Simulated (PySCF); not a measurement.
Gas-phase reaction: 2 CH3GeH3 ⇌ Ge2H6 + 2 CH3

Computed with PySCF and rigid-rotor harmonic-oscillator thermochemistry at 1 bar. † marks an energy on the PBE0/def2-TZVP geometry and frequencies. CCSD(T) freezes the core. Open shells (unrestricted): CH3 (multiplicity 2); the rest are closed-shell singlets. Ge: all electrons, no relativistic terms. CCSD(T) isn't extrapolated to the basis-set limit.

```json
[
 {"level": "CCSD(T)/def2-SVP†", "ΔH°(298 K), kJ": "___"},
 {"level": "CCSD(T)/def2-TZVPP†", "ΔH°(298 K), kJ": "365"},
 {"level": "HF/def2-TZVP†", "ΔH°(298 K), kJ": "___"},
 {"level": "PBE/def2-TZVP†", "ΔH°(298 K), kJ": "___"},
 {"level": "PBE0/def2-QZVP†", "ΔH°(298 K), kJ": "353"},
 {"level": "PBE0/def2-SVP†", "ΔH°(298 K), kJ": "364"}
]
```

Problem. What belongs in the gaps?

Solution. 
- CCSD(T)/def2-SVP†, ΔH°(298 K), kJ: 354
- HF/def2-TZVP†, ΔH°(298 K), kJ: 234
- PBE/def2-TZVP†, ΔH°(298 K), kJ: 359
